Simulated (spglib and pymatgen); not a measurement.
```yaml
crystal:
  lattice:
    - [2.24966, 1.29884, 12.09069]
    - [-2.24966, 1.29884, 12.09069]
    - [0.00000, -2.59768, 12.09069]
  atoms:
    - { symbol: K, position: [0.50000, 0.50000, 0.50000] }
    - { symbol: Cd, position: [0.08909, 0.08909, 0.08909] }
    - { symbol: Cd, position: [0.91091, 0.91091, 0.91091] }
    - { symbol: Cd, position: [0.30145, 0.30145, 0.30145] }
    - { symbol: Cd, position: [0.69855, 0.69855, 0.69855] }
    - { symbol: As, position: [0.22804, 0.22804, 0.22804] }
    - { symbol: As, position: [0.77196, 0.77196, 0.77196] }
    - { symbol: As, position: [0.00000, 0.00000, 0.00000] }
```

Question: Compute the reciprocal basis b1, b2, b3 (a_i·b_j = 2π δ_ij).

Answer: rows in 1/Å:
```
 1.3965   0.8063   0.1732
-1.3965   0.8063   0.1732
 0.0000  -1.6125   0.1732
```

Zone volume 1.170 Å⁻³.

Question: How many irreducible k-points remain of a Γ-centred 11×11×11 mesh, with time reversal?

Answer: 146 of 1331.

Structure: Materials Project mp-1080452, relaxed with DFT. (spglib and pymatgen; tolerance 0.01 Å.)
